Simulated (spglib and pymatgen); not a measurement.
Space group Pm-3m (No. 221); a = 2.8558 Å, b = 2.8558 Å, c = 2.8558 Å, α = 90.00°, β = 90.00°, γ = 90.00°

| atom | site | symmetry | x | y | z |
|---|---|---|---|---|---|
| Mn | 1a | m-3m | 0.0000 | 0.0000 | 0.0000 |
| V | 1b | m-3m | 0.5000 | 0.5000 | 0.5000 |

In a 2×2×2 supercell of the conventional cell, repeated periodically, the Mn atom at (0.0000, 0.0000, 0.0000) of the first cell is replaced by Sc; no atom relaxes.

Q: Give the symmetry of the changed crystal and its independent sites.

A: Cubic, point group m-3m (order 48, from 48), Pearson symbol cP16. Sites in one of the equivalent settings:

Space group Pm-3m (No. 221); a = 5.7115 Å, b = 5.7115 Å, c = 5.7115 Å, α = 90.00°, β = 90.00°, γ = 90.00°

```
atom  site  symmetry       x       y       z
----  ----  --------  ------  ------  ------
Sc      1a      m-3m  0.0000  0.0000  0.0000
Mn      3d    4/mm.m  0.0000  0.0000  0.5000
Mn      3c    4/mm.m  0.0000  0.5000  0.5000
Mn      1b      m-3m  0.5000  0.5000  0.5000
V       8g       .3m  0.2500  0.2500  0.2500
```

Structure: Materials Project mp-316, relaxed with DFT. Analysis: spglib and pymatgen, 0.01 Å.
